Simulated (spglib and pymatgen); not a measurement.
Total pair distribution g(r) of the ideal crystal, all pairs weighted alike, broadened by a Gaussian of σ = 0.08 Å:

```tsv
r (Å)	g(r)
1.6	0.00
1.7	0.01
1.8	0.26
1.9	1.30
2.0	1.42
2.1	0.38
2.2	0.62
2.3	2.12
2.4	2.10
2.5	0.74
2.6	0.63
2.7	1.61
2.8	1.97
2.9	0.68
3.0	0.47
3.1	0.89
3.2	1.01
3.3	1.33
3.4	1.37
3.5	1.09
3.6	0.76
3.7	0.85
3.8	0.94
3.9	1.01
4.0	1.12
4.1	1.16
4.2	0.99
4.3	0.83
4.4	0.72
4.5	0.54
4.6	0.52
4.7	0.71
4.8	0.89
4.9	1.34
5.0	1.58
5.1	1.46
5.2	1.09
5.3	0.81
5.4	0.79
5.5	0.89
5.6	1.19
5.7	1.21
5.8	1.13
5.9	1.31
6.0	1.25
```

Which structure gives this pair distribution?
A) Y6WO12, R-3, hexagonal axes (No. 148), a = b = 9.7698 Å, c = 9.3214 Å, α = β = 90.00°, γ = 120.00°
B) CaTiO3, Cmcm (No. 63), a = 7.6126 Å, b = 7.6928 Å, c = 7.6851 Å, α = β = γ = 90.00°
C) Ca3WO6, P2₁/c (No. 14), a = 5.6033 Å, b = 5.8734 Å, c = 9.8354 Å, α = γ = 90.00°, β = 124.25°
D) Na2W4O13, P-1 (No. 2), a = 3.8519 Å, b = 8.3307 Å, c = 8.4198 Å, α = 95.66°, β = 103.09°, γ = 90.41°

C, Ca3WO6, P2₁/c (No. 14), a = 5.6033 Å, b = 5.8734 Å, c = 9.8354 Å, α = γ = 90.00°, β = 124.25°

Other candidates: CaTiO3, DFT-relaxed, Materials Project mp-1205364; Y6WO12, DFT-relaxed, Materials Project mp-19005; Na2W4O13, DFT-relaxed, Materials Project mp-27248.

Structure: Materials Project mp-779906, relaxed with DFT. By spglib and pymatgen, symprec 0.01 Å.
